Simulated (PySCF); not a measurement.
Gas-phase reaction: 3 GaBr + I₂ → 2 GaI + GaBr₃

Computed with PySCF (xtb for GFN2) and rigid-rotor harmonic-oscillator thermochemistry at 1 bar. † marks an energy on the PBE0/def2-TZVP geometry and frequencies; other levels use their own. CCSD(T) freezes the core. All species are closed-shell singlets. B3LYP is the form with VWN-RPA correlation. I: scalar-relativistic def2 core potential, no spin-orbit coupling. Br, Ga: all electrons, no relativistic terms. CCSD(T) isn't extrapolated to the basis-set limit; its ΔH°(298 K) is -257.8 kJ in def2-SVP and -250.8 kJ in def2-TZVPP. The harmonic model lacks anharmonicity and excited electronic states, which grow with temperature; levels with a mode under 35 cm⁻¹ are left out. Soft modes under 120 cm⁻¹ make the harmonic entropy rough for GaBr₃.

ΔH° and ΔS° at 298 K: B3LYP/def2-TZVP† -188 kJ, -136 J/K; BLYP/def2-TZVP† -163 kJ, -136 J/K; CCSD(T)/def2-TZVPP† -251 kJ, -136 J/K; GFN2-xTB -172 kJ, -129 J/K; PBE/def2-SVP -221 kJ, -134 J/K.

Task: With the heat capacities included, give log10 K (1 bar) at 500, 600, 800, 1000, 2500 K from B3LYP/def2-TZVP†, BLYP/def2-TZVP†, CCSD(T)/def2-TZVPP†, GFN2-xTB, PBE/def2-SVP.

Result: 
```json
[
 {"T (K)": "500", "B3LYP/def2-TZVP†": "12.6", "BLYP/def2-TZVP†": "10.0", "CCSD(T)/def2-TZVPP†": "19.2", "GFN2-xTB": "11.3", "PBE/def2-SVP": "16.1"},
 {"T (K)": "600", "B3LYP/def2-TZVP†": "9.4", "BLYP/def2-TZVP†": "7.2", "CCSD(T)/def2-TZVPP†": "14.8", "GFN2-xTB": "8.3", "PBE/def2-SVP": "12.3"},
 {"T (K)": "800", "B3LYP/def2-TZVP†": "5.3", "BLYP/def2-TZVP†": "3.7", "CCSD(T)/def2-TZVPP†": "9.4", "GFN2-xTB": "4.6", "PBE/def2-SVP": "7.5"},
 {"T (K)": "1000", "B3LYP/def2-TZVP†": "2.9", "BLYP/def2-TZVP†": "1.6", "CCSD(T)/def2-TZVPP†": "6.2", "GFN2-xTB": "2.4", "PBE/def2-SVP": "4.7"},
 {"T (K)": "2500", "B3LYP/def2-TZVP†": "-2.7", "BLYP/def2-TZVP†": "-3.2", "CCSD(T)/def2-TZVPP†": "-1.3", "GFN2-xTB": "-2.7", "PBE/def2-SVP": "-1.9"}
]
```
